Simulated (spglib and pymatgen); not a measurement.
# BaGaBO3F2 in P6₃/m

Space group P6₃/m (No. 176); a = 4.948 Å, b = 4.948 Å, c = 9.866 Å, α = 90.00°, β = 90.00°, γ = 120.00°

| atom | site | symmetry | x | y | z |
|---|---|---|---|---|---|
| Ba | 2b | -3.. | 0.0000 | 0.0000 | 0.0000 |
| Ga | 2c | -6.. | 0.3333 | 0.6667 | 0.2500 |
| B | 2d | -6.. | 0.6667 | 0.3333 | 0.2500 |
| O | 6h | m.. | 0.3767 | 0.3111 | 0.2500 |
| F | 4f | 3.. | 0.3333 | 0.6667 | 0.0478 |

In the conventional cell, repeated periodically, the Ga atom at (0.3333, 0.6667, 0.2500) of the first cell is removed; no atom relaxes.

### Question
Which space group has the crystal after this change?

### Answer
Hexagonal, point group -6 (order 6, from 12), Pearson symbol hP15. Geometry alone; nothing is said of energy. Sites in one of the equivalent settings:

Space group P-6 (No. 174); a = 4.948 Å, b = 4.948 Å, c = 9.866 Å, α = 90.00°, β = 90.00°, γ = 120.00°

```json
[
 {"atom": "Ba", "site": "2g", "symmetry": "3..", "x": "0.0000", "y": "0.0000", "z": "0.2500"},
 {"atom": "Ga", "site": "1f", "symmetry": "-6..", "x": "0.6667", "y": "0.3333", "z": "0.5000"},
 {"atom": "B", "site": "1e", "symmetry": "-6..", "x": "0.6667", "y": "0.3333", "z": "0.0000"},
 {"atom": "B", "site": "1d", "symmetry": "-6..", "x": "0.3333", "y": "0.6667", "z": "0.5000"},
 {"atom": "O", "site": "3j", "symmetry": "m..", "x": "0.3767", "y": "0.3111", "z": "0.0000"},
 {"atom": "O", "site": "3k", "symmetry": "m..", "x": "0.0655", "y": "0.3767", "z": "0.5000"},
 {"atom": "F", "site": "2h", "symmetry": "3..", "x": "0.3333", "y": "0.6667", "z": "0.2022"},
 {"atom": "F", "site": "2i", "symmetry": "3..", "x": "0.6667", "y": "0.3333", "z": "0.2978"}
]
```

Structure: Materials Project mp-10509, relaxed with DFT. Worked out with spglib and pymatgen to 0.01 Å.
